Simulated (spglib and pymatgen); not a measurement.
LaPt2: cubic, a = 7.8240 Å, b = 7.8240 Å, c = 7.8240 Å, α = 90.00°, β = 90.00°, γ = 90.00°.

**Question.** Give the spacings of the planes (0 2 -1) and (3 0 -2) and the angle between them.

**Answer.** d(0 2 -1) = 3.499 Å, d(3 0 -2) = 2.170 Å, angle between normals 75.6°; both lie in the zone [-4 -3 -6].

**Question.** Compute d for (212) and (102) and their interplanar angle.

**Answer.** d(212) = 2.608 Å, d(102) = 3.499 Å, angle between normals 26.6°; both lie in the zone [2 -2 -1].

**Question.** Give the spacings of the planes (-2 0 3) and (031) and the angle between them.

**Answer.** d(-2 0 3) = 2.170 Å, d(031) = 2.474 Å, angle between normals 74.7°; both lie in the zone [-9 2 -6].

Coordinates from mp-912 of the Materials Project (computed, not measured). By spglib and pymatgen, symprec 0.01 Å.
